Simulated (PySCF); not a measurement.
Gas-phase reaction: C3H4 (allene) + 3 Al(CH3)F2 → 2 AlCH3 + AlH(CH3)2 + C2F6

Method: PySCF energies plus ideal-gas RRHO corrections (1 bar). † marks an energy on the PBE0/def2-TZVP geometry and frequencies; other levels use their own. CCSD(T) freezes the core. All species are closed-shell singlets. Methyl groups turn as free rotors in Al(CH3)F2, AlH(CH3)2. Al(CH3)F2, AlCH3, AlH(CH3)2: computed as isolated molecules; such fragments, hydroxides, amides, oligomers or adducts are transient or little studied in the gas. CCSD(T) isn't extrapolated to the basis-set limit. The harmonic model lacks anharmonicity and excited electronic states, which grow with temperature; levels with a mode under 35 cm⁻¹ are left out. Internal rotation in C2F6 is treated as a harmonic vibration of one conformer, which makes the entropy rough.

ΔH° and ΔS° at 298 K: BLYP/def2-TZVP† 1341 kJ, -50 J/K; CCSD(T)/def2-SVP† 1218 kJ, -50 J/K; PBE/def2-SVP 1133 kJ, -47 J/K.

With the heat capacities included, give log10 K (1 bar) at 800, 1000, 1200, 1800, 2000 K from BLYP/def2-TZVP†, CCSD(T)/def2-SVP†, PBE/def2-SVP.


| T (K) | BLYP/def2-TZVP† | CCSD(T)/def2-SVP† | PBE/def2-SVP |
|---|---|---|---|
| 800 | -90.0 | -82.0 | -76.3 |
| 1000 | -72.5 | -66.1 | -61.5 |
| 1200 | -60.8 | -55.4 | -51.6 |
| 1800 | -41.2 | -37.6 | -35.0 |
| 2000 | -37.3 | -34.1 | -31.7 |
